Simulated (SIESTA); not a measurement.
Band structure of TePd (P1, 4 atoms in the cell).

```
CELL_PARAMETERS angstrom
      4.18201     0.00000     0.00000
     -2.09101     3.62173     0.00000
      0.00000     0.00000     5.73800
ATOMIC_POSITIONS crystal
  Te 0.32786 0.67168 0.24168
  Te 0.67485 0.32971 0.75134
  Pd 0.99986 0.99754 0.00645
  Pd 0.99743 0.00107 0.50053
```

Method: SIESTA with GGA PBEsol, numerical atomic orbitals DZP, PseudoDojo PBEsol standard norm-conserving potentials (rewritten from UPF to PSML).

Settings: XC.functional = GGA; XC.authors = PBEsol; potentials = PseudoDojo PBEsol standard; PAO.BasisSize = DZP; PAO.EnergyShift = 0.01 Ry; MeshCutoff = 400 Ry; kgrid.MonkhorstPack = 5 5 3; OccupationFunction = FD; ElectronicTemperature = 0.05 eV; MaxSCFIterations = 150; SCF.Mixer.Method = Pulay; SCF.Mixer.Weight = 0.2; SCF.Mixer.History = 6; SCF.DM.Tolerance = 1.0E-05.

The starting cell comes from a database of computed structures (which also holds hypothetical and non-ambient phases and stackings), without a prior relaxation at this level. Its atoms were displaced at random from the sites of space group no. 194. Spin-orbit coupling is off. Spin polarisation is off. Values carry the incompleteness of an atom-centred basis.

Levels in eV from the Fermi level, bands 31 to 36:
| point | 31 | 32 | 33 | 34 | 35 | 36 |
|---|---|---|---|---|---|---|
| Γ | -1.27 | -1.03 | -0.47 | 0.35 | 1.46 | 1.64 |
| M | -2.39 | -2.26 | -2.18 | -1.73 | 0.61 | 2.00 |
| K | -2.30 | -2.18 | -1.30 | -1.13 | -0.62 | -0.59 |
| A | -1.98 | -1.83 | 0.63 | 0.64 | 0.70 | 0.72 |
| L | -2.71 | -2.54 | -0.61 | -0.43 | 0.28 | 0.34 |
| H | -2.44 | -2.40 | -2.05 | -1.98 | 1.80 | 1.84 |

Bands cross the Fermi level along this path, so the cell is metallic at this level.

Higher empty bands are left out: an atom-centred basis made for the valence describes them poorly.
